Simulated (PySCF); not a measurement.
Gas-phase reaction: AlCl₃ + HCl → AlHCl₂ + 2 Cl

Method: PySCF energies (xtb for GFN2) plus ideal-gas RRHO corrections (1 bar). † marks an energy on the PBE0/def2-TZVP geometry and frequencies; other levels use their own. MP2 and CCSD(T) freeze the core. Open shells (unrestricted): Cl (multiplicity 2); the rest are closed-shell singlets. GFN2 has no spin-polarisation term. Spin-orbit splitting is ignored; it lowers the true energy and changes the entropy of Cl. AlHCl₂: computed as isolated molecules; such fragments, hydroxides, amides, oligomers or adducts are transient or little studied in the gas. MP2 isn't extrapolated to the basis-set limit. CCSD(T) isn't extrapolated to the basis-set limit.

| level | ΔH°(298 K), kJ |
|---|---|
| CCSD(T)/def2-SVP† | 514 |
| GFN2-xTB | 494 |
| MP2/def2-SVP† | ___ |
| MP2/def2-TZVPP† | 583 |
| PBE0/def2-QZVP† | ___ |
| ωB97M-V/def2-TZVP† | 568 |
| ωB97X-V/def2-TZVP† | ___ |

Problem. Some entries are withheld; supply them.

Solution. 
- MP2/def2-SVP†, ΔH°(298 K), kJ: 538
- PBE0/def2-QZVP†, ΔH°(298 K), kJ: 564
- ωB97X-V/def2-TZVP†, ΔH°(298 K), kJ: 560
